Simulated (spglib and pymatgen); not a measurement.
Data:

```
Ca3InAu3
1.0
   16.72065     0.00000     0.00000
    0.00000     4.57337     0.00000
    0.00000     0.00000     8.97344
Ca In Au
12 4 12
Direct
  0.84382   0.75000   0.02524
  0.15618   0.25000   0.97476
  0.65618   0.25000   0.52524
  0.34382   0.75000   0.47476
  0.55606   0.75000   0.24945
  0.44394   0.25000   0.75055
  0.94394   0.25000   0.74945
  0.05606   0.75000   0.25055
  0.36626   0.25000   0.12981
  0.63374   0.75000   0.87019
  0.13374   0.75000   0.62981
  0.86626   0.25000   0.37019
  0.79271   0.75000   0.63581
  0.20729   0.25000   0.36419
  0.70729   0.25000   0.13581
  0.29271   0.75000   0.86419
  0.23830   0.75000   0.17383
  0.76170   0.25000   0.82617
  0.26170   0.25000   0.67383
  0.73830   0.75000   0.32617
  0.04773   0.25000   0.46716
  0.95227   0.75000   0.53284
  0.45227   0.75000   0.96716
  0.54773   0.25000   0.03284
  0.97029   0.25000   0.08505
  0.02971   0.75000   0.91495
  0.52971   0.75000   0.58505
  0.47029   0.25000   0.41495
```

**Question.** Determine the space group and list the independent atoms.

**Answer.** Orthorhombic, point group mmm, Pearson symbol oP28; the primitive cell holds 28 atoms. Sites, in one of the equivalent choices of origin:

Space group Pnma (No. 62); a = 16.7206 Å, b = 4.5734 Å, c = 8.9734 Å, α = 90.00°, β = 90.00°, γ = 90.00°

```json
[
 {"atom": "Ca", "site": "4c", "symmetry": ".m.", "x": "0.1562", "y": "0.2500", "z": "0.9748"},
 {"atom": "Ca", "site": "4c", "symmetry": ".m.", "x": "0.0561", "y": "0.7500", "z": "0.2506"},
 {"atom": "Ca", "site": "4c", "symmetry": ".m.", "x": "0.3663", "y": "0.2500", "z": "0.1298"},
 {"atom": "In", "site": "4c", "symmetry": ".m.", "x": "0.2073", "y": "0.2500", "z": "0.3642"},
 {"atom": "Au", "site": "4c", "symmetry": ".m.", "x": "0.2383", "y": "0.7500", "z": "0.1738"},
 {"atom": "Au", "site": "4c", "symmetry": ".m.", "x": "0.0477", "y": "0.2500", "z": "0.4672"},
 {"atom": "Au", "site": "4c", "symmetry": ".m.", "x": "0.4703", "y": "0.2500", "z": "0.4150"}
]
```

Structure: Materials Project mp-606503, relaxed with DFT. (spglib and pymatgen; tolerance 0.01 Å.)
